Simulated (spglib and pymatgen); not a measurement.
Space group R-3, hexagonal axes (No. 148); a = b = 9.563 Å, c = 9.841 Å, α = β = 90.00°, γ = 120.00°

```json
[
 {"atom": "Zn", "site": "3a", "symmetry": "-3.", "x": "0.0000", "y": "0.0000", "z": "0.0000"},
 {"atom": "Si", "site": "3b", "symmetry": "-3.", "x": "0.0000", "y": "0.0000", "z": "0.5000"},
 {"atom": "H", "site": "18f", "symmetry": "1", "x": "0.1787", "y": "0.1654", "z": "0.2206"},
 {"atom": "H", "site": "18f", "symmetry": "1", "x": "0.2089", "y": "0.2966", "z": "0.1083"},
 {"atom": "O", "site": "18f", "symmetry": "1", "x": "0.1797", "y": "0.1834", "z": "0.1223"},
 {"atom": "F", "site": "18f", "symmetry": "1", "x": "0.1608", "y": "0.1272", "z": "0.3991"}
]
```

Primitive lattice vectors (Å):
```
 4.7817   2.7607   3.2803
-4.7817   2.7607   3.2803
 0.0000  -5.5214   3.2803
```

**Question.** Give the reciprocal lattice vectors (with 2π) and the volume of the Brillouin zone.

**Answer.** rows in 1/Å:
```
 0.6570   0.3793   0.6385
-0.6570   0.3793   0.6385
 0.0000  -0.7586   0.6385
```

Zone volume 0.9547 Å⁻³.

**Question.** Reduce the Γ-centred 6×6×6 Monkhorst–Pack mesh by symmetry and time reversal: how many points are left?

**Answer.** 40 of 216.

Structure: Materials Project mp-40134, relaxed with DFT. Worked out with spglib and pymatgen to 0.01 Å.
